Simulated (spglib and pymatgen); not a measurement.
# Ce10Ga5Br4 in I4/mcm

Space group I4/mcm (No. 140); a = 7.9421 Å, b = 7.9421 Å, c = 31.7613 Å, α = 90.00°, β = 90.00°, γ = 90.00°

| atom | site | symmetry | x | y | z |
|---|---|---|---|---|---|
| Ce | 16l | ..m | 0.3290 | 0.1710 | 0.2046 |
| Ce | 16l | ..m | 0.3317 | 0.1683 | 0.0737 |
| Ce | 8f | 4.. | 0.0000 | 0.0000 | 0.1551 |
| Ga | 16l | ..m | 0.1244 | 0.3756 | 0.1370 |
| Ga | 4a | 422 | 0.0000 | 0.0000 | 0.2500 |
| Br | 8f | 4.. | 0.0000 | 0.0000 | 0.0577 |
| Br | 8h | m.2m | 0.1436 | 0.3564 | 0.0000 |

### Question
Decompose the zone-centre vibrations into irreducible representations and say which are IR or Raman active.

### Answer
Point group 4/mmm, 38 atoms in the primitive cell, 114 modes. Γ = 9A1g + 7A2g + 4B1g + 7B2g + 15Eg + 5A1u + 10A2u + 7B1u + 3B2u + 16Eu. Acoustic: A2u + Eu. IR active: 9A2u + 15Eu. Raman active: 9A1g + 4B1g + 7B2g + 15Eg. Silent: 7A2g + 5A1u + 7B1u + 3B2u. (Labels as in phonopy's character tables, standard setting.)

Structure: Materials Project mp-571439, relaxed with DFT. Analysis: spglib and pymatgen, 0.01 Å.
